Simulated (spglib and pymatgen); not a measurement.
PrNdSb₄ in C2/m

```cif
data_Nd4Pr4Sb16
_chemical_formula_sum 'Pr4 Nd4 Sb16'
_space_group_name_H-M_alt 'C2/m'
_space_group_IT_number 12
_space_group_name_Hall '-C 2y'
_cell_length_a 6.13947
_cell_length_b 6.29413
_cell_length_c 18.63618
_cell_angle_alpha 90.000
_cell_angle_beta 90.154
_cell_angle_gamma 90.000
loop_
_space_group_symop_operation_xyz
  'x, y, z'
  '-x, -y, -z'
  '-x, y, -z'
  'x, -y, z'
  'x+1/2, y+1/2, z'
  '-x+1/2, -y+1/2, -z'
  '-x+1/2, y+1/2, -z'
  'x+1/2, -y+1/2, z'
loop_
_atom_site_label
_atom_site_type_symbol
_atom_site_symmetry_multiplicity
_atom_site_Wyckoff_symbol
_atom_site_fract_x
_atom_site_fract_y
_atom_site_fract_z
_atom_site_occupancy
Pr1 Pr 4 i 0.13678 0.00000 0.38777 1
Nd1 Nd 4 i 0.13960 0.50000 0.11105 1
Sb1 Sb 8 j 0.37268 0.24750 0.24871 1
Sb2 Sb 4 i 0.36778 0.00000 0.56165 1
Sb3 Sb 4 i 0.13348 0.00000 0.06185 1
```

**Question.** Describe the stacking of atomic layers parallel to (100) and the surface mesh of an ideal cut.

**Answer.** Surface mesh 6.294 Å × 18.636 Å, angle 90.0°, area 117.30 Å². The stacking repeats (up to a lateral shift) every 3.070 Å. Layers (atoms within 0.1 Å grouped), per mesh:

```csv
layer,height (Å),atoms,gap to next (Å)
1,0.03,Sb4 Pr Nd,1.44
2,1.47,Nd Pr Sb4,1.63
```

Structure: Materials Project mp-1219753, relaxed with DFT. (spglib and pymatgen; tolerance 0.01 Å.)
